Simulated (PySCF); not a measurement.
Gas-phase reaction: 4 Ga(CH₃)₃ → 2 Ga₂H₆ + 3 C₄H₈ (trans-2-butene)

Energies from PySCF, thermal terms from the rigid-rotor harmonic-oscillator model, ideal gas at 1 bar. † marks an energy on the PBE0/def2-TZVP geometry and frequencies; other levels use their own. CCSD(T) freezes the core. 6-31G* has spherical d functions here. All species are closed-shell singlets. B3LYP is the form with VWN-RPA correlation. Ga: all electrons, no relativistic terms. Methyl groups turn as free rotors in Ga(CH₃)₃. Ga₂H₆: computed as isolated molecules; such fragments, hydroxides, amides, oligomers or adducts are transient or little studied in the gas. CCSD(T) isn't extrapolated to the basis-set limit. The harmonic model lacks anharmonicity and excited electronic states, which grow with temperature; levels with a mode under 35 cm⁻¹ are left out. Internal rotation in C₄H₈ (trans-2-butene) is treated as a harmonic vibration of one conformer, which makes the entropy rough.

```
level              ΔE electronic, kJ  ΔH°(298 K), kJ  ΔS°(298 K), J/K  ΔG°(1200 K), kJ
-----------------  -----------------  --------------  ---------------  ---------------
B3LYP/6-31G*                     392             339               50              264
CCSD(T)/def2-SVP†                320             278               45              215
PBE/def2-SVP                     341             297               43              236
PBE0/def2-SVP†                   372             330               45              267
r2SCAN/def2-TZVP†                402             360               45              298
```
ΔH° is lowest at CCSD(T)/def2-SVP† and highest at r2SCAN/def2-TZVP†. No reference value is set beside these.
